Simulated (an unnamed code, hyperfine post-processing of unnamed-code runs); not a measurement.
# From spin density to shift: 23Na in Na2LiFePCO7

A spin-polarised calculation (DFT, PBEsol+U, plane-wave PAW, default files (PAW set soft_2), collinear spin, scalar-relativistic; the unnamed code) with all Fe moments parallel (S = 2 each) puts a spin density ρ↑ − ρ↓ of -0.003595 e/Å³, counted along the moments, at one Na nucleus (3 Fe through links of 66° (1), 82 to 86° (3), 97° (1) and 110° (1)). Take g = 2, spin-only moments and Θ = 0 K (a pure Curie law); γ/2π of 23Na is 11.2688 MHz/T.

**Task.** Find the contact field, the hyperfine constant and the contact shift at 320 K and 380 K, supposing that the crystal is a paramagnet with these local moments at both.

1. A spin density ρ_s carries a moment density μB ρ_s, and the contact field is B_c = (2μ₀/3) μB ρ_s. For 1 e/Å³ that is 7.769 T, so B_c = -0.02793 T.

2. With H = A S·I summed over the ions, A = γB_c/(2πS) = 11.2688 × −0.02793 / 2 = -0.157 MHz.

3. In a field B0 the paramagnet reaches only a fraction of saturation, M/M_sat = g μB (S + 1) B0 / [3 k_B (T − Θ)]. At 320 K this is 4.1982e-03 per tesla, or 0.987 % at 2.35 T.

4. The shift is that fraction of B_c over B0, so B0 drops out: δ = -0.02793 × 4.1982e-03 × 10⁶ = -117 ppm at 320 K.

5. At 380 K it scales by (320 − Θ)/(380 − Θ) = 0.842, to -99 ppm.

6. The sign says that the spin at the nucleus is opposite to the Fe moments, as where spin polarisation outweighs delocalisation. Over this level and the 2 others of the session's ladder with the same moment and an open gap (any hybrids aside), the field runs from -0.0591 to -0.0279 T. Orbital and pseudocontact parts are not included.

Measured cost of this study's runs, whether or not they are used above (unnamed code, Na2LiFePCO7, 26 atoms), all on 8 threads of Arm Neoverse V2, shared host:

| run | level | k-mesh | cutoff | runs | wall time |
| --- | --- | --- | --- | --- | --- |
| relaxation of atoms and fields at the nuclei | PBEsol+U, spin-polarised | 4×3×2 | 420 eV | 1 | 6.5 min |
| SCF and fields at the nuclei | PBEsol+U, spin-polarised | 4×3×3 | 420 eV | 3 | 89 s to 2.1 min each |
| SCF and fields at the nuclei | r2SCAN, spin-polarised | 4×3×3 | 500 eV | 1 | 1.8 min |
| SCF and fields at the nuclei | PBEsol, spin-polarised | 4×3×3 | 420 eV | 1 | 52 s |

[Hosts, paths, dates, database ids (printed as entryN), source tags and the programs' standing remarks are cut or masked in the printed files.]
